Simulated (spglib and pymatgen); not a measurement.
Fe2CoSe4: one structure

```yaml
crystal:
  lattice:
    - [6.09739, -1.73693, 0.00000]
    - [6.09739, 1.73693, 0.00000]
    - [-2.77144, 0.00000, 5.42044]
  atoms:
    - { symbol: Fe, position: [0.74117, 0.74117, 0.69387] }
    - { symbol: Fe, position: [0.25883, 0.25883, 0.30613] }
    - { symbol: Co, position: [0.00000, 0.00000, 0.00000] }
    - { symbol: Se, position: [0.63565, 0.63565, 0.97885] }
    - { symbol: Se, position: [0.36435, 0.36435, 0.02115] }
    - { symbol: Se, position: [0.89307, 0.89307, 0.55548] }
    - { symbol: Se, position: [0.10693, 0.10693, 0.44452] }
```

Question: Compute the reciprocal basis b1, b2, b3 (a_i·b_j = 2π δ_ij).

Answer: rows in 1/Å:
```
 0.5152  -1.8087   0.2634
 0.5152   1.8087   0.2634
 0.0000   0.0000   1.1592
```

Zone volume 2.160 Å⁻³.

Question: How many irreducible k-points remain of a Γ-centred 10×10×6 mesh, with time reversal?

Answer: 172 of 600.

The structure is the DFT-relaxed one (GGA, GGA+U or r2SCAN) of Materials Project entry mp-1078104. (spglib and pymatgen; tolerance 0.01 Å.)
